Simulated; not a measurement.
**What K3SBr (built on the sites of a database entry of K3BrO) distorts into**

Wanted: the energy along a soft mode of K3SBr (built on the sites of a database entry of K3BrO) and the structure at the end.

Calculated with an electronic-structure code; DFT PBEsol, scalar-relativistic, plane waves, PAW.

The structure was built from a prototype and need not be the compound's stable phase.

### Step 1. Set-up

The structure is cubic, space group Pm-3m (No. 221). Conventional cell: a = 5.901 Å, b = 5.901 Å, c = 5.901 Å, α = 90.00°, β = 90.00°, γ = 90.00°. Nearest to K lie 2 S at 2.95 Å and 4 Br at 4.17 Å and 8 K at 4.17 Å. Nearest to Br lie 12 K at 4.17 Å. Nearest to S lie 6 K at 2.95 Å. Farther neighbours and most contacts between anions are not listed.

### Step 2. Response at finite wavevector

The cell comes from relaxations at this level that are not shown. Stability and thermal properties need the whole zone. Linear response on a 2×2×2 q mesh gives force constants as far as a supercell of that size would, and the tensors from the zone-centre run are typed in so that the long-range dipole term is interpolated apart.

input.yaml reads:

```yaml
crystal:
  lattice:
    - [5.9008926545, 0.0, 0.0]
    - [0.0, 5.9008926545, 0.0]
    - [0.0, 0.0, 5.9008926545]
  atoms:
    - { symbol: K, position: [0.0, 0.0, 0.5] }
    - { symbol: K, position: [0.0, 0.5, 0.0] }
    - { symbol: K, position: [0.5, 0.0, 0.0] }
    - { symbol: Br, position: [0.5, 0.5, 0.5] }
    - { symbol: S, position: [0.0, 0.0, 0.0] }
kpoints:
  mp_grid: { grid: [4, 4, 4] }
hamiltonian:
  xc: pbesol
scf:
  occupations: { method: fixed }
output:
  eigenvalues: true
phonons:
  method: dfpt
  qmesh: [2, 2, 2]
  temperatures: { t_max: 1000, t_step: 50 }
  qpath:
    path:
      - [[0.0, 0.0, 0.0], [0.0, 0.5, 0.0], [0.5, 0.5, 0.0], [0.0, 0.0, 0.0], [0.5, 0.5, 0.5], [0.0, 0.5, 0.0]]
      - [[0.5, 0.5, 0.5], [0.5, 0.5, 0.0]]
    npoints: 10
  non_analytic_term:
    high_frequency_dielectric_tensor: [[2.7269, 0.0, 0.0], [0.0, 2.7269, 0.0], [0.0, 0.0, 2.7269]]
    born_effective_charges:
      - { species: K, tensor: [[1.0038, 0.0, 0.0], [0.0, 1.0038, 0.0], [0.0, 0.0, 1.277]] }
      - { species: K, tensor: [[1.0038, 0.0, 0.0], [0.0, 1.277, 0.0], [0.0, 0.0, 1.0038]] }
      - { species: K, tensor: [[1.277, 0.0, 0.0], [0.0, 1.0038, 0.0], [0.0, 0.0, 1.0038]] }
      - { species: Br, tensor: [[-1.3179, 0.0, 0.0], [0.0, -1.3179, 0.0], [0.0, 0.0, -1.3179]] }
      - { species: S, tensor: [[-1.9668, 0.0, 0.0], [0.0, -1.9668, 0.0], [0.0, 0.0, -1.9668]] }
    source: "zone-centre run at this cell"
```

The run is started by

```console
$ dft run input.yaml --threads 8 --pin off --max-ram 14336MiB --backend cpu --events-out ev --progress --plain --runs-dir out
```

Numbers of over 12 decimals in the logs are rounded to 6 here.

Log:

```text
Engine: dft, aarch64-unknown-linux-gnu
Pseudopotentials: kind: paw
Pseudopotential: K, paw, valence charge 9, recommended cutoff 420 eV (normal), K.paw
Pseudopotential: Br, paw, valence charge 7, recommended cutoff 420 eV (normal), Br.paw
Pseudopotential: S, paw, valence charge 6, recommended cutoff 420 eV (normal), S.paw
Functional definition: PBEsol
  exchange = pbesol_x
  correlation = pbesol_c
Crystal: 5 atoms, lattice volume = 205.472 Å³
Basis set: ecut = 420 eV, 3959 PW (Γ), exchange–correlation on 80×80×80 points (8 copies of the dense FFT grid, shifted against one another)
Bands: 25, of which v1, the nominal top of the filled ones, is band 20 counted from 1 (19 counted from 0)
Symmetry: 48 space group operations
k-points: 10 of 64
Non-local potential: K, projectors of the file, l = 0: 3, l = 1: 2, l = 2: 2
Non-local potential: Br, projectors of the file, l = 0: 2, l = 1: 2, l = 2: 2
Non-local potential: S, projectors of the file, l = 0: 2, l = 1: 2, l = 2: 2
PAW form: soft (Blöchl's): semilocal exchange-correlation on the pseudo side does not see the compensation charge
PAW frozen core: K, regenerated for the run's functional, and the local potential with it (the file was generated under x = pbe(κ = 0.804, μ = 0.219515), c = pbe(β = 0.066725))
PAW frozen core: Br, regenerated for the run's functional, and the local potential with it (the file was generated under x = pbe(κ = 0.804, μ = 0.219515), c = pbe(β = 0.066725))
PAW frozen core: S, regenerated for the run's functional, and the local potential with it (the file was generated under x = pbe(κ = 0.804, μ = 0.219515), c = pbe(β = 0.066725))
PAW one-centre angular grid: K, 110 points (default); XC on 64 Gauss nodes
PAW one-centre angular grid: Br, 110 points (default); XC on 64 Gauss nodes
PAW one-centre angular grid: S, 110 points (default); XC on 64 Gauss nodes
Initial density: superposition of atomic densities (neutral atoms: chi_scale 0, normalization atom), corrected by the library's trained network
Initial wavefunctions: pseudopotential atomic-orbital guess
Functional: x = pbesol(κ = 0.804, μ = 0.123457), c = pbesol(β = 0.046)
SCF iter   1: F=—  HF=-8175.438352 eV  |F-HF|=—  |Δ(HF+E_count)|=         —  Δρ=2.37e-3  dr2=2.48e-2  ethr=1.77e-3  ⟨swp⟩=5.1  Hψ=1076  notcnv=0  defer=22
preconditioner: auto → Resta (q_TF=auto, 2.077 Å⁻¹)  ε∞=2.3  [insulator: Δε(μ)=1.584 eV  Ē_g=13.117 eV  n_scr=26 (ndim 8)  ℏωp=15.1 eV  f_vac=0.149  ε∞_Penn≈2.3]
SCF iter   2: F=—  HF=-8175.429921 eV  |F-HF|=—  |Δ(HF+E_count)|=   8.43e-3  Δρ=7.52e-4  dr2=1.28e-3  ethr=6.21e-5  ⟨swp⟩=2.4  Hψ=434  notcnv=0  defer=26
SCF iter   3: F=—  HF=-8175.429671 eV  |F-HF|=—  |Δ(HF+E_count)|=   2.50e-4  Δρ=3.28e-4  dr2=3.35e-4  ethr=3.21e-6  ⟨swp⟩=2.5  Hψ=410  notcnv=0  defer=26
SCF iter   4: F=—  HF=-8175.429678 eV  |F-HF|=—  |Δ(HF+E_count)|=   7.39e-6  Δρ=6.97e-5  dr2=1.78e-5  ethr=8.38e-7  ⟨swp⟩=3.0  Hψ=406  notcnv=0  defer=26
SCF iter   5: F=—  HF=-8175.429694 eV  |F-HF|=—  |Δ(HF+E_count)|=   1.53e-5  Δρ=2.14e-5  dr2=1.75e-6  ethr=4.45e-8  ⟨swp⟩=2.0  Hψ=310  notcnv=0  defer=18
SCF iter   6: F=—  HF=-8175.429697 eV  |F-HF|=—  |Δ(HF+E_count)|=   3.20e-6  Δρ=6.71e-6  dr2=1.35e-7  ethr=4.38e-9  ⟨swp⟩=2.0  Hψ=411  notcnv=0  defer=12
SCF iter   7: F=—  HF=-8175.429697 eV  |F-HF|=—  |Δ(HF+E_count)|=   2.13e-7  Δρ=1.46e-6  dr2=7.86e-9  ethr=3.37e-10  ⟨swp⟩=2.0  Hψ=411  notcnv=0  defer=12
SCF iter   8: F=—  HF=-8175.429697 eV  |F-HF|=—  |Δ(HF+E_count)|=   3.15e-8  Δρ=2.20e-7  dr2=1.50e-10  ethr=1.96e-11  ⟨swp⟩=2.0  Hψ=408  notcnv=0  defer=12
SCF iter   9: F=-8175.429697 eV  HF=-8175.429697 eV  |F-HF|=3.64e-12  |Δ(HF+E_count)|=  7.55e-10  Δρ=4.17e-8  dr2=4.73e-12  ethr=1.00e-12  ⟨swp⟩=12.2  Hψ=1953  notcnv=0
SCF 1 converged in 9 iterations: F = -8175.429697 eV  dr2 = 4.73e-12
  greatest PAW one-centre occupation: 0.987 electrons in one spin orbital (limit 2), on the K atom at site 1 (counted from 0), in its partial waves of l = 0
NSCF: frozen V_eff on 10 k-points
NSCF: frozen V_eff on 27 k-points
DFPT response loops at q = (0, 0, 0) (fractional): preconditioner auto → Resta (q_TF=auto, 2.077 Å⁻¹)  ε∞=5.9 (no band partly filled); β = 1.00, the filter's whole step (`scf.mixing.beta` (0.50) is not read by the response loops at its default; to damp them type it under 1.00, their step now; it binds the ground state too); Broyden in place of MSR1
NSCF: frozen V_eff on 54 k-points
DFPT response loops at q = (0, 0, -0.5) (fractional): mixed as the last ones told, above
NSCF: frozen V_eff on 54 k-points
DFPT response loops at q = (0, -0.5, -0.5) (fractional): mixed as the last ones told, above
NSCF: frozen V_eff on 54 k-points
DFPT response loops at q = (-0.5, -0.5, -0.5) (fractional): mixed as the last ones told, above
SCF converged after 9 iterations
Free energy (F): -8175.429697 eV
Harris-Foulkes:  -8175.429697 eV  (|F-HF|=3.64e-12)
Internal energy: -8175.429697 eV  (E = F + TS)
E sigma→0 (E₀):  -8175.429697 eV
Fermi energy:    1.807264 eV
--- Per-component energies (eV) ---
  E_band       = -400.463691
  E_kinetic    = 1002.622990
  E_local      = -2479.517375  (includes V_loc(G=0)·N_el)
  E_nonlocal   = 139.545910
  E_hartree    = 862.455820
  E_xc         = -758.884508
  E_vxc        = -683.191474  (∫ρ·V_xc dr)
  E_paw        = -5072.440093  (= ΣΔE_a)
  E_vpaw       = -104.835383  (= ΣTr[D̂ρ^β])
  E_aug_tail   = -0.000009  (compensation charges beyond the density's cutoff)
  E_ewald      = -1869.690307
  E_core_change = 0.477875  (= ΣΔE_core)
  E_smearing   = -0.000000  (= −TS)
  E_closure    = 0.000000  (closes the sum)
  Σ components = -8175.429697   (vs F -8175.429697, Δ=0.00e0)
--- Band table (eV; the first three rows and the last of 10) ---
  k-point 0: bands = [... 16 lower, -0.0467, 1.8073, 1.8073, 1.8073, 3.5138, 5.7067, 5.7067, 6.5403, ... 1 higher]
  k-point 1: bands = [... 16 lower, -0.0476, 1.3665, 1.7559, 1.7559, 4.0684, 5.8735, 6.0039, 6.7034, ... 1 higher]
  k-point 2: bands = [... 16 lower, -0.0484, 1.0031, 1.7066, 1.7066, 4.9366, 5.4884, 6.4611, 6.9427, ... 1 higher]
  k-point 9: bands = [... 16 lower, -0.1471, 0.9070, 0.9070, 0.9070, 6.4297, 6.5257, 6.5257, 6.5257, ... 1 higher]
--- Phonons (Γ-DFPT): 4 representative perturbations + reference (Σ response iterations 12) ---
  ASR residual: 9.324e-5 → 0.000e0 eV/Å²; symmetrization residual: 3.785e-6 eV/Å²
  ASR residual per site (eV/Å²): 3.13e-5 3.13e-5 3.13e-5 9.32e-5 9.14e-5
  Γ frequencies (cm⁻¹): -50.90 -50.90 -50.90 -32.37 -32.37 -32.37 0.00 0.00 0.00 88.35 88.35 88.35 241.94 241.94 241.94
--- Phonons (arbitrary-q DFPT): 4 irreducible q on the 2×2×2 mesh ---
  q = [0.0000, 0.0000, 0.0000] (star 1, of the zone-centre solve; hermiticity 1.67e-6, symmetrization 8.77e-13): -50.90 -50.90 -50.90 -32.37 -32.37 -32.37 -0.00 -0.00 0.00 88.35 88.35 88.35 241.94 241.94 241.94
  q = [0.0000, 0.0000, -0.5000] (star 3, 9 solved perturbations in 216 linear systems a pass and spin channel, the states on 27 of 64 k-point pairs; hermiticity 1.68e-6, symmetrization 6.90e-7): -46.13 -46.13 -31.21 -31.21 -17.61 37.07 37.07 37.32 70.02 79.07 79.07 193.10 216.86 242.12 242.12
  q = [0.0000, -0.5000, -0.5000] (star 3, 9 solved perturbations in 216 linear systems a pass and spin channel, the states on 27 of 64 k-point pairs; hermiticity 1.87e-6, symmetrization 3.56e-7): -58.92 -52.51 -52.51 -24.46 -7.58 -7.58 56.26 56.26 72.43 90.25 170.46 204.59 206.07 206.07 242.28
  q = [-0.5000, -0.5000, -0.5000] (star 1, 4 solved perturbations in 81 linear systems a pass and spin channel, the states on 27 of 64 k-point pairs; hermiticity 1.30e-6, symmetrization 6.56e-7): -59.21 -59.21 -59.21 -49.85 -49.85 -49.85 82.86 82.86 82.86 170.34 170.34 205.89 205.89 205.89 211.11
  sum rule: each row above includes the acoustic sum rule's correction from the zone centre's row sums; it moved no ω² by more than (0.88 cm⁻¹)²
  mesh force constants: q→R imaginary residual 4.04e-18; ASR residual 9.324e-5 → 0.000e0 eV/Å²; symmetrization residual 2.442e-15 eV/Å²
  interpolated dispersion: 63 rows × 15 modes
  density of states and harmonic sums: on the 12×12×12 q-mesh, interpolated from the force constants of a 2×2×2 supercell (with the dipole–dipole term of supplied tensors)
  largest difference from the sums on the solved wave vectors: F 1.62e-1 eV, S 2.17e-4 and C_V 5.49e-5 eV/K
  zero-point energy: 0.079822 eV/cell   skipped modes (ω ≤ 0): 456, of them read as no rigid motion or as one in doubt: 453 (5.361e0 modes/cell left out, lowest -59.21 cm⁻¹)   left out of the sums: 3.57e-1 of the cell's modes: C_V's classical limit lies that fraction below 3 k_B per atom; for a crystal, a wire or a layer, F and S can be off by more, and a phonons.interpolated_qmesh denser along its periods is the remedy for the sampling
```

Wall time 40 s (8 threads of Arm Neoverse V2, shared host); peak memory 1 GiB.

In the SCF lines HF is the Harris–Foulkes energy and dr2 the Hartree energy of the density residual, in eV; the loop may stop once dr2 is under the threshold and the program's other checks hold. Hψ counts applications of the Hamiltonian.

This step gave:

| Item | Value |
| --- | --- |
| gap on the k-mesh | 1.707 eV |
| volume per atom | 41.09 Å³ |
| sum-rule residual before enforcement | 9.32e-5 eV/Å² |
| lowest frequency on the path | -59.21 cm⁻¹ |
| point group | m-3m |
| highest frequency on the path or at a solved wavevector | 269.6 cm⁻¹ |
| highest optical mode at the zone centre (no LO-TO term) | 241.9 cm⁻¹ |
| lowest optical zone-centre mode | -50.9 cm⁻¹ |
| lowest mode on the q mesh (acoustic modes at Γ apart) | -59.21 cm⁻¹ |

Frequencies (cm⁻¹) solved at each irreducible wavevector; negative means imaginary. Frequencies by wavevector, by row:

```tsv
q in reciprocal lattice units	star	mode 1	mode 2	mode 3	mode 4	mode 13	mode 14	mode 15
0 0 0	1	-50.9	-50.9	-50.9	-32.4	241.9	241.9	241.9
0 0 -0.5	3	-46.1	-46.1	-31.2	-31.2	216.9	242.1	242.1
0 -0.5 -0.5	3	-58.9	-52.5	-52.5	-24.5	206.1	206.1	242.3
-0.5 -0.5 -0.5	1	-59.2	-59.2	-59.2	-49.9	205.9	205.9	211.1
```

Interpolated from a 2×2×2 q mesh, with the LO-TO term (at Γ the limit along the path; where Γ stands inside the path, tables give the limit on arrival). The phonon branches at the labelled points (cm⁻¹):

```tsv
point	branch 1	branch 2	branch 3	branch 4	branch 12	branch 13	branch 14	branch 15
Γ	-51	-51	-32	-32	101	242	242	270
halfway	-49	-49	-30	-30	135	242	242	254
X	-46	-46	-31	-31	193	217	242	242
halfway	-55	-43	-43	-40	188	211	237	242
M	-59	-52	-52	-24	205	206	206	242
halfway	-54	-45	-43	-31	136	228	242	252
Γ	-51	-51	-32	-32	101	242	242	270
halfway	-51	-51	-49	-35	138	228	228	252
R	-59	-59	-59	-50	206	206	206	211
halfway	-54	-52	-44	-44	186	208	229	242
X	-46	-46	-31	-31	193	217	242	242
jump to R	-59	-59	-59	-50	206	206	206	211
halfway	-59	-54	-54	-44	199	206	206	236
M	-59	-52	-52	-24	205	206	206	242
```

Symmetry leaves 4 wavevectors to solve. The lowest mode among them, the acoustic zeros apart, lies at q = (-0.5, -0.5, -0.5) and is imaginary, 59.2i cm⁻¹, so the energy falls along it.

### Step 3. The mode frozen in, largest atomic shift 0 Å

The mode followed lies at q = (0, -0.5, -0.5) with frequency 58.9i cm⁻¹, one of the unstable modes though not the softest. At small amplitude the distorted cell has space group no. 127 by a symmetry search on the positions. The undistorted cell that holds it gives the zero of energy on the same k mesh.

System of this step: K3SBr (built on the sites of a database entry of K3BrO). The structure is cubic, space group Pm-3m (No. 221). Conventional cell: a = 5.901 Å, b = 5.901 Å, c = 5.901 Å, α = 90.00°, β = 90.00°, γ = 90.00°. Nearest to K lie 2 S at 2.95 Å and 8 K at 4.17 Å and 4 Br at 4.17 Å. Nearest to K lie 2 S at 2.95 Å and 4 Br at 4.17 Å and 8 K at 4.17 Å. Br has 12 K at 4.17 Å nearest. Nearest to S lie 6 K at 2.95 Å. Farther neighbours and most contacts between anions are not listed.

input.yaml reads:

```yaml
crystal:
  lattice:
    - [-5.9008926545, 0.0, 0.0]
    - [0.0, -5.9008926545, -5.9008926545]
    - [0.0, -5.9008926545, 5.9008926545]
  atoms:
    - { symbol: K, position: [0.0, 0.75, 0.25] }
    - { symbol: K, position: [0.0, 0.25, 0.75] }
    - { symbol: K, position: [0.0, 0.75, 0.75] }
    - { symbol: K, position: [0.0, 0.25, 0.25] }
    - { symbol: K, position: [0.5, 0.0, 0.0] }
    - { symbol: K, position: [0.5, 0.5, 0.5] }
    - { symbol: Br, position: [0.5, 0.0, 0.5] }
    - { symbol: Br, position: [0.5, 0.5, 0.0] }
    - { symbol: S, position: [0.0, 0.5, 0.5] }
    - { symbol: S, position: [0.0, 1.0, 1.0] }
kpoints:
  mp_grid: { grid: [4, 4, 4] }
hamiltonian:
  xc: pbesol
scf:
  occupations: { method: gaussian, width: 0.02 }
output:
  forces: true
  stress: true
  eigenvalues: true
```

Log:

```text
[...]
Crystal: 10 atoms, lattice volume = 410.944 Å³
Basis set: ecut = 420 eV, 7971 PW (Γ), exchange–correlation on 80×120×120 points (8 copies of the dense FFT grid, shifted against one another)
Bands: 50, of which v1, the nominal top of the filled ones, is band 40 counted from 1 (39 counted from 0)
Symmetry: 32 space group operations
[...]
k-points: 18 of 64
[...]
k-point 0: bands = [... 36 lower, 1.6444, 1.8065, 1.8065, 1.8066, 3.5138, 5.5286, 5.7068, 5.7068, ... 3 higher]
  k-point 1: bands = [... 36 lower, 1.6314, 1.6628, 1.6818, 1.7770, 3.8162, 5.2013, 5.8527, 5.8527, ... 3 higher]
  k-point 2: bands = [... 36 lower, 1.4063, 1.4063, 1.7143, 1.7143, 4.4781, 4.4781, 6.1204, 6.1204, ... 3 higher]
  k-point 17: bands = [... 36 lower, 1.0649, 1.0649, 1.6443, 1.6443, 5.5286, 5.5286, 6.0691, 6.0691, ... 3 higher]
[key lines of the parts left out:]
SCF converged after 7 iterations
Free energy (F): -16350.860226 eV
Fermi energy:    2.660318 eV
P = ⅓ Tr σ = 0.0067 GPa (0.067 kbar)
```

Wall time 2.5 s (8 threads); peak memory 1.3 GiB.

This step gave:

- pressure: 0.006697 GPa
- energy from the undistorted cell: 0 meV/atom

At this level the gap is 1.71 eV on the k-mesh of the self-consistent run, which can miss the band edges.

### Step 4. The mode frozen in, largest atomic shift 0.6 Å

The atoms are moved along the unstable eigenvector, the largest shift by 0.6 Å, with the cell fixed.

input.yaml, the sections that differ from step 3:

```yaml
crystal:
  lattice:
    - [-5.9008926545, 0.0, 0.0]
    - [0.0, -5.9008926545, -5.9008926545]
    - [0.0, -5.9008926545, 5.9008926545]
  atoms:
    - { symbol: K, position: [0.0, 0.6991602343, 0.1991602343] }
    - { symbol: K, position: [0.0, 0.3008397657, 0.8008397657] }
    - { symbol: K, position: [0.0, 0.8008397657, 0.6991602343] }
    - { symbol: K, position: [0.0, 0.1991602343, 0.3008397657] }
    - { symbol: K, position: [0.5, 0.0, 0.0] }
    - { symbol: K, position: [0.5, 0.5, 0.5] }
    - { symbol: Br, position: [0.5, 0.0, 0.5] }
    - { symbol: Br, position: [0.5, 0.5, 0.0] }
    - { symbol: S, position: [0.0, 0.5, 0.5] }
    - { symbol: S, position: [0.0, 1.0, 1.0] }
# kpoints, hamiltonian, scf, output: as in step 3
```

Log:

```text
[...]
Crystal: 10 atoms, lattice volume = 410.944 Å³
Basis set: ecut = 420 eV, 7971 PW (Γ), exchange–correlation on 80×120×120 points (8 copies of the dense FFT grid, shifted against one another)
Bands: 50, of which v1, the nominal top of the filled ones, is band 40 counted from 1 (39 counted from 0)
Symmetry: 16 space group operations
[...]
k-points: 18 of 64
[...]
k-point 0: bands = [... 36 lower, 1.7436, 1.7657, 1.7657, 1.8605, 3.5363, 5.4773, 5.7286, 5.7724, ... 5 higher]
  k-point 1: bands = [... 36 lower, 1.6209, 1.6633, 1.7562, 1.8385, 3.8438, 5.2280, 5.8381, 5.8735, ... 5 higher]
  k-point 2: bands = [... 36 lower, 1.4496, 1.4496, 1.7926, 1.7926, 4.5213, 4.5213, 6.0338, 6.0338, ... 5 higher]
  k-point 17: bands = [... 36 lower, 1.1431, 1.1431, 1.6367, 1.6367, 5.5456, 5.5456, 5.8431, 5.8431, ... 5 higher]
[key lines of the parts left out:]
SCF converged after 7 iterations
Free energy (F): -16351.140447 eV
Fermi energy:    2.698402 eV
P = ⅓ Tr σ = -0.3718 GPa (-3.718 kbar)
```

The job ended after 2.5 s (8 threads; peak memory 1.3 GiB; 18 s of CPU time).

This step gave:

| Item | Value |
| --- | --- |
| pressure | -0.3718 GPa |
| gap on the k-mesh | 1.676 eV |
| energy from the undistorted cell | -28.02 meV/atom |

The energy, extrapolated to zero smearing, is -28.02 meV/atom against the undistorted cell.

The run ends at a pressure of -0.37 GPa, with forces up to 0.17 eV/Å.

### Step 5. Energy along the mode, all amplitudes (two of the runs are shown above)

An imaginary frequency means negative curvature, so the energy should fall and then rise again as anharmonic terms take over.

Numbers from this step:

| Quantity | Value |
| --- | --- |
| depth at the lowest point sampled | 28.02 meV/atom |
| largest atomic shift at that point | 0.6 Å |

The energy from the parent by largest atomic shift:

```tsv
largest atomic shift (Å)	energy from the parent (meV/atom)
0.000	0
0.040	-0.159
0.080	-0.636
0.140	-1.93
0.220	-4.68
0.320	-9.55
0.450	-17.6
0.600	-28.0
```

Displacement at unit largest shift by atom:

```tsv
atom	x (Å)	y (Å)	z (Å)	size
K1	0.00	1.00	0.00	1.00
K2	0.00	-1.00	0.00	1.00
K3	0.00	0.00	-1.00	1.00
K4	0.00	0.00	1.00	1.00
K5	0.00	0.00	0.00	0.00
K6	0.00	0.00	0.00	0.00
Br7	0.00	0.00	0.00	0.00
Br8	0.00	0.00	0.00	0.00
S9	0.00	0.00	0.00	0.00
S10	0.00	0.00	0.00	0.00
```

The lowest of the steps tried is the last one, at 0.6 Å, 28.0 meV/atom below the parent; the bottom of the well need not coincide with a step.

(Part 1 of 2 ends here.)

[Logs are printed without paths, hosts, clocks, repeated set-up lines and the standing remarks that a program may print on its own settings, such as how far it seeks lower states.]

[Hosts, paths, dates, database ids (printed as entryN), source tags and the programs' standing remarks are cut or masked in the printed files.]
